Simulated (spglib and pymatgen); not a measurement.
Film: LaFeSi2, Cmcm (No. 63), a = 4.1634 Å, b = 17.1163 Å, c = 4.0416 Å, α = β = γ = 90.00°.

Substrate: SrTiO3, Pm-3m (No. 221), a = b = c = 3.9127 Å, α = β = γ = 90.00°; face (001).

Question: Find a small coincidence cell for low-index faces of LaFeSi2 on SrTiO3 (001), and its misfit.

Answer: This is not unique; one that fits is lattice matching after Zur and McGill, cells up to 250 Å², about 3 % in length and 1 % in angle, strain as put on the film; geometry alone, chemistry at the interface ignored.

| film face | film meshes | substrate meshes | area (Å²) | side 1 (Å) | side 2 (Å) | angle (°) | strain 1 (%) | strain 2 (%) |
|---|---|---|---|---|---|---|---|---|
| (100) | none | – | – | – | – | – | – | – |
| (010) | 9 | 10 | 153.1 | 12.37 | 12.37 | 90.0 | +2.0 | -0.9 |
| (001) | none | – | – | – | – | – | – | – |
| (110) | none | – | – | – | – | – | – | – |

SrTiO3: Structure: Materials Project mp-5229, relaxed with DFT.

Structure: Materials Project mp-1080643, relaxed with DFT. Worked out with spglib and pymatgen to 0.01 Å.
